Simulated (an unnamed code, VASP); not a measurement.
# CsCdCl3 in two plane-wave programs, part 2 of 2

Wanted: the spread between two codes on one cell, functional and k mesh.  The cell is a member of a volume series, scaled by 0.985 from a relaxed one, so a pressure remains.

VASP 6.6.1 and the unnamed code.

So far. Step 2 (unnamed code: single point, LDA): The run ends at a pressure of 0.38 GPa.

### Step 6. VASP: single point, r2SCAN

Level of this step: r2SCAN; plane waves and PAW (Cs_sv, Cd, Cl) (VASP).

A single point gives forces, pressure and levels at one fixed geometry, so differences don't come from the geometry; what else differs is listed under the comparison. The cell compared in this pair holds 143.59 Å³, against 132.53 Å³ for the pair before.

The input asks for a relaxation, which ended at its first step since no free force or stress exceeded the threshold; so it serves as a single point.

Contents of INCAR:

```
SYSTEM = CsCdCl3
PREC = Accurate
ENCUT = 500
EDIFF = 1E-06
NELM = 100
ISMEAR = 0
SIGMA = 0.03
LREAL = .FALSE.
ALGO = Normal
METAGGA = R2SCAN
LASPH = .TRUE.
NBANDS = 27
LORBIT = 11
LWAVE = .FALSE.
LCHARG = .FALSE.
KPAR = 8
IBRION = 2
NSW = 30
ISIF = 4
EDIFFG = -0.01
```

Contents of POSCAR:

```
CsCdCl3
1.0
    5.2364775561      0.0000000000      0.0000000000
    0.0000000000      5.2364775561      0.0000000000
    0.0000000000      0.0000000000      5.2364775561
Cs Cd Cl
1 1 3
Direct
    0.0000000000      0.0000000000      0.0000000000
    0.5000000000      0.5000000000      0.5000000000
    0.5000000000      0.5000000000      0.0000000000
    0.5000000000      0.0000000000      0.5000000000
    0.0000000000      0.5000000000      0.5000000000
```

Contents of KPOINTS:

```
Automatic mesh
0
Gamma
4 4 4
0 0 0
```

PAW data sets: Cs_sv, Cd and Cl (PBE family, release 64).

Run with:

```sh
$ mpirun -np 8 vasp_std
```

Numbers of over 12 decimals in the logs are rounded to 6 here.

Log:

```text
[banner, memory and clock lines left out]
running    8 mpi-ranks, on    1 nodes
[...]
[... a notice as in an earlier step ...]

|                                                                             |
|               ----> ADVICE to this user running VASP <----                  |
|                                                                             |
|     You enforced a specific xc type in the INCAR file but a different       |
|     [... a line on the potential file left out ...]
|     I HOPE YOU KNOW WHAT YOU ARE DOING!                                     |
|                                                                             |

 LDA part: xc-table for (None), standard interpolation
 POSCAR, INCAR and KPOINTS ok, starting setup
[...]
entering main loop
       N       E                     dE             d eps       ncg     rms          rms(c)
DAV:   1     0.232366743954E+03    0.23237E+03   -0.19774E+04   540   0.138E+03
DAV:   2    -0.603992221613E+02   -0.29277E+03   -0.28664E+03   677   0.289E+02
DAV:   3    -0.832216348692E+02   -0.22822E+02   -0.22759E+02   637   0.849E+01
DAV:   4    -0.834927995250E+02   -0.27116E+00   -0.27089E+00   673   0.102E+01
[...]
DAV:  11    -0.720958400995E+02   -0.92425E-04   -0.41975E-04   685   0.118E-01    0.605E-02
DAV:  12    -0.720958470701E+02   -0.69706E-05   -0.13760E-04   631   0.833E-02    0.210E-02
DAV:  13    -0.720958474329E+02   -0.36284E-06   -0.32753E-06   701   0.128E-02
   1 F= -.72095847E+02 E0= -.72095847E+02  d E =-.720958E+02
[...]
reached required accuracy - stopping structural energy minimisation
```

Parts of OUTCAR (step 6):

```text
  Total        0.5026178      0.5026178      0.5026178      0.0000000     -0.0000000      0.0000000
  in kB        5.6082930      5.6082930      5.6082930      0.0000000     -0.0000000      0.0000000
  external PRESSURE =       5.6082930 kB  Pullay stress =       0.0000000 kB

 POSITION                                       TOTAL-FORCE (eV/Angst)
 -----------------------------------------------------------------------------------
      0.00000      0.00000      0.00000         0.000000      0.000000      0.000000
      2.61824      2.61824      2.61824         0.000000      0.000000      0.000000
      2.61824      2.61824      0.00000         0.000000      0.000000      0.000000
      2.61824      0.00000      2.61824         0.000000      0.000000      0.000000
      0.00000      2.61824      2.61824         0.000000      0.000000      0.000000
 -----------------------------------------------------------------------------------
    total drift:                               -0.000000      0.000000     -0.000000

  FREE ENERGIE OF THE ION-ELECTRON SYSTEM (eV)
  ---------------------------------------------------
  free  energy   TOTEN  =       -72.0958474329 eV

  energy  without entropy=      -72.0958474329  energy(sigma->0) =      -72.09584743

[... 2 parts as in an earlier step ...]

[... 2 further parts left out ...]
[key lines of the parts left out:]
E-fermi :  -0.3374
```

### Step 7. The unnamed code: single point, r2SCAN

The same cell, functional, mesh and smearing now go to the unnamed code, which takes its cutoff from its data sets.

The cell is a member of a volume series, scaled by 0.985 from a relaxed one, so a pressure remains.

Contents of input.yaml:

```yaml
crystal:
  lattice:
    - [5.23647756, 0.0, 0.0]
    - [0.0, 5.23647756, 0.0]
    - [0.0, 0.0, 5.23647756]
  atoms:
    - { symbol: Cs, position: [0.0, 0.0, 0.0] }
    - { symbol: Cd, position: [0.5, 0.5, 0.5] }
    - { symbol: Cl, position: [0.5, 0.5, 0.0] }
    - { symbol: Cl, position: [0.5, 0.0, 0.5] }
    - { symbol: Cl, position: [0.0, 0.5, 0.5] }
hamiltonian:
  xc: r2scan
  pseudopotentials: { kind: paw }
kpoints:
  mp_grid: { grid: [4, 4, 4] }
scf:
  occupations: { method: gaussian, width: 0.03 }
  n_extra_bands: 5
output:
  forces: true
  stress: true
  eigenvalues: true
```

Run with:

```sh
$ dft run input.yaml --threads 2 --pin off --max-ram 4608MiB --backend cpu --events-out ev --progress --plain --runs-dir out
```

Log:

```text
[...]
Crystal: 5 atoms, lattice volume = 143.588 Å³
Basis set: ecut = 500 eV, 3743 PW (Γ), exchange–correlation on 160×160×160 points (64 copies of the dense FFT grid, shifted against one another)
Bands: 30, of which v1, the nominal top of the filled ones, is band 25 counted from 1 (24 counted from 0)
Symmetry: 48 space group operations
[...]
k-points: 10 of 64
[...]
k-point 0: bands = [... 21 lower, 2.4574, 2.7667, 2.7667, 2.7667, 5.8122, 9.9989, 10.0941, 10.0941, ... 1 higher]
  k-point 1: bands = [... 21 lower, 2.4217, 2.4217, 2.6744, 2.6744, 6.8844, 10.5525, 10.6530, 10.8463, ... 1 higher]
  k-point 2: bands = [... 21 lower, 2.4522, 2.4522, 2.5232, 2.5232, 8.3299, 11.2146, 11.3673, 11.9445, ... 1 higher]
  k-point 9: bands = [... 21 lower, 3.0744, 3.0744, 3.3061, 3.3061, 9.9711, 9.9711, 9.9711, 11.7058, ... 1 higher]
[key lines of the parts left out:]
SCF converged after 6 iterations
Free energy (F): -17213.632265 eV
Fermi energy:    4.559240 eV
P = ⅓ Tr σ = 0.4479 GPa (4.479 kbar)
```

Elapsed: 7.7 s, on 2 threads of Arm Neoverse N1, shared host; peak memory 0.67 GiB.

The run ends at a pressure of 0.45 GPa.

### Step 8. Side by side

What differs besides the data sets and the points named for the pairs above, as far as they apply: VASP keeps PBE cores, the unnamed code makes them for the functional. Total energies have different zeros and are not compared.

The two programs side by side:

```
              quantity  unnamed  VASP  difference
        pressure (GPa)    0.45   0.56       -0.11
gap on the k mesh (eV)   2.506  2.482      +0.024
```

### Step 9. Further runs

An all-electron run, which needs no data sets, serves as referee.

```
                              run  difference in gap on the k mesh (eV)
                         as above                                 0.024
The unnamed code's all-electron LAPW method                                 0.031
```

The further unnamed-code run took 55 s on 2 threads of Arm Neoverse N1, shared host.

### Step 10. The unnamed code: single point, r2SCAN

A single point gives forces, pressure and levels at one fixed geometry, so differences don't come from the geometry; what else differs is listed under the comparison. The cell compared in this pair holds 147.96 Å³, against 143.59 Å³ for the pair before.

The cell is a member of a volume series, scaled by 1.015 from a relaxed one, so a pressure remains.

Changes to input.yaml since step 7:

```diff
@@ -2,5 +2,5 @@
   lattice:
-    - [5.23647756, 0.0, 0.0]
-    - [0.0, 5.23647756, 0.0]
-    - [0.0, 0.0, 5.23647756]
+    - [5.289109, 0.0, 0.0]
+    - [0.0, 5.289109, 0.0]
+    - [0.0, 0.0, 5.289109]
   atoms:
```

Log:

```text
[...]
Crystal: 5 atoms, lattice volume = 147.961 Å³
Basis set: ecut = 500 eV, 3743 PW (Γ), exchange–correlation on 160×160×160 points (64 copies of the dense FFT grid, shifted against one another)
Bands: 30, of which v1, the nominal top of the filled ones, is band 25 counted from 1 (24 counted from 0)
Symmetry: 48 space group operations
[...]
k-points: 10 of 64
[...]
k-point 0: bands = [... 21 lower, 2.1933, 2.4717, 2.4717, 2.4717, 5.3807, 9.6240, 9.8194, 9.8194, ... 1 higher]
  k-point 1: bands = [... 21 lower, 2.1569, 2.1569, 2.3858, 2.3858, 6.4300, 10.2030, 10.3537, 10.4967, ... 1 higher]
  k-point 2: bands = [... 21 lower, 2.1739, 2.1739, 2.2518, 2.2518, 7.8192, 10.8243, 11.0341, 11.6324, ... 1 higher]
  k-point 9: bands = [... 21 lower, 2.7770, 2.7770, 2.9321, 2.9321, 9.6204, 9.6204, 9.6204, 11.3501, ... 1 higher]
[key lines of the parts left out:]
SCF converged after 6 iterations
Free energy (F): -17213.629680 eV
Fermi energy:    4.156503 eV
P = ⅓ Tr σ = -0.6059 GPa (-6.059 kbar)
```

It took 7.8 s on 2 threads; peak memory 0.67 GiB.

The run ends at a pressure of -0.61 GPa.

### Step 11. VASP: single point, r2SCAN

The same cell, functional, mesh and smearing now go to VASP, with its own data sets and cutoff.

The input asks for a relaxation, which ended at its first step since no free force or stress exceeded the threshold; so it serves as a single point.

INCAR is that of step 6.

Changes to POSCAR since step 6:

```diff
@@ -2,5 +2,5 @@
 1.0
-    5.2364775561      0.0000000000      0.0000000000
-    0.0000000000      5.2364775561      0.0000000000
-    0.0000000000      0.0000000000      5.2364775561
+    5.2891089979      0.0000000000      0.0000000000
+    0.0000000000      5.2891089979      0.0000000000
+    0.0000000000      0.0000000000      5.2891089979
 Cs Cd Cl
```

KPOINTS is that of step 6.

Run with:

```sh
$ mpirun -np 8 vasp_std
```

Log:

```text
[banner, memory and clock lines left out]
running    8 mpi-ranks, on    1 nodes
[...]
[... a notice as in an earlier step ...]

 [... a notice as in an earlier step ...]

 LDA part: xc-table for (None), standard interpolation
 POSCAR, INCAR and KPOINTS ok, starting setup
[...]
entering main loop
       N       E                     dE             d eps       ncg     rms          rms(c)
DAV:   1     0.233071319045E+03    0.23307E+03   -0.19382E+04   540   0.136E+03
DAV:   2    -0.606972540751E+02   -0.29377E+03   -0.28709E+03   672   0.284E+02
DAV:   3    -0.832829618703E+02   -0.22586E+02   -0.22531E+02   631   0.851E+01
DAV:   4    -0.835296662946E+02   -0.24670E+00   -0.24652E+00   690   0.976E+00
[...]
DAV:  11    -0.720980753137E+02   -0.82640E-04   -0.33404E-04   677   0.123E-01    0.622E-02
DAV:  12    -0.720980827919E+02   -0.74781E-05   -0.14450E-04   628   0.836E-02    0.133E-02
DAV:  13    -0.720980826071E+02    0.18481E-06   -0.41915E-06   717   0.154E-02
   1 F= -.72098083E+02 E0= -.72098083E+02  d E =-.720981E+02
[...]
reached required accuracy - stopping structural energy minimisation
```

OUTCAR, selected parts (step 11):

```text
  Total       -0.4739332     -0.4739332     -0.4739332      0.0000000      0.0000000     -0.0000000
  in kB       -5.1319230     -5.1319230     -5.1319230      0.0000000      0.0000000     -0.0000000
  external PRESSURE =      -5.1319230 kB  Pullay stress =       0.0000000 kB

 POSITION                                       TOTAL-FORCE (eV/Angst)
 -----------------------------------------------------------------------------------
      0.00000      0.00000      0.00000         0.000000      0.000000      0.000000
      2.64455      2.64455      2.64455         0.000000      0.000000      0.000000
      2.64455      2.64455      0.00000         0.000000      0.000000      0.000000
      2.64455      0.00000      2.64455         0.000000      0.000000      0.000000
      0.00000      2.64455      2.64455         0.000000      0.000000      0.000000
 -----------------------------------------------------------------------------------
    total drift:                                0.000000      0.000000     -0.000000

  FREE ENERGIE OF THE ION-ELECTRON SYSTEM (eV)
  ---------------------------------------------------
  free  energy   TOTEN  =       -72.0980826071 eV

  energy  without entropy=      -72.0980826071  energy(sigma->0) =      -72.09808261

[... 2 parts as in an earlier step ...]

[... 2 further parts left out ...]
[key lines of the parts left out:]
E-fermi :  -0.5996
```

### Step 12. Side by side

Compared:

```
              quantity  unnamed  VASP  difference
        pressure (GPa)   -0.61  -0.51       -0.09
gap on the k mesh (eV)   2.449  2.425      +0.023
```

The unnamed code's pressure holds a Pulay correction of 0.02 GPa; VASP's holds none.

### Step 13. Looking for the cause

An all-electron run, which needs no data sets, serves as referee.

```
                              run  difference in gap on the k mesh (eV)
                         as above                                 0.023
The unnamed code's all-electron LAPW method                                 0.030
```

The further unnamed-code run took 56 s on 2 threads of Arm Neoverse N1, shared host.

### Step 14. Summary of results

```
difference in gap on the k mesh (single point, LDA, volume scaled by 0.985)    : -0.029 eV
difference in gap on the k mesh (single point, r2SCAN, volume scaled by 0.985) : 0.024 eV
difference in gap on the k mesh (single point, r2SCAN, volume scaled by 1.015) : 0.023 eV
```

The difference in gap on the k mesh is -0.029 eV (single point, LDA), within the 0.08 eV picked in this series as the mark of a large difference. For single point, LDA: no further run halves the difference in gap on the k mesh; only the unnamed code's side was varied. The all-electron run, which needs no data set, lies 0.032 eV from VASP and 0.0028 eV from the unnamed code's PAW result, so it sides with the unnamed code. For single point, r2SCAN: no further run halves the difference in gap on the k mesh; only the unnamed code's side was varied. The all-electron run, which needs no data set, lies 0.031 eV from VASP and 0.0071 eV from the unnamed code's PAW result, so it sides with the unnamed code. The all-electron run, which needs no data set, lies 0.030 eV from VASP and 0.0067 eV from the unnamed code's PAW result, so it sides with the unnamed code. 3 further runs on this material are not shown. Differences of this kind measure data sets and numerical settings, not the functional's error against experiment.

[Lines on the potential files, build, host, timing and source positions are cut from VASP's logs without a mark.]

[Logs are printed without paths, hosts, clocks, repeated set-up lines and the standing remarks that a program may print on its own settings, such as how far it seeks lower states.]

[Hosts, paths, dates, database ids (printed as entryN), source tags and the programs' standing remarks are cut or masked in the printed files.]
